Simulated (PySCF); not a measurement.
Cartesian coordinates (Å):
```xyz
4

O     -0.8245     0.3597    -0.0025
B      0.4913     0.5870     0.0018
F      1.4023    -0.3705     0.0043
H     -1.0690    -0.5763    -0.0036
```
Charge 0, spin multiplicity 2.

Predict the total energy, highest occupied spin orbital and dipole moment from PBE0-D4/def2-TZVP (PySCF).


| Item | Value |
|---|---|
| total energy | -200.4283 Ha |
| highest occupied spin orbital | -6.63 eV |
| dipole moment | 1.63 D |
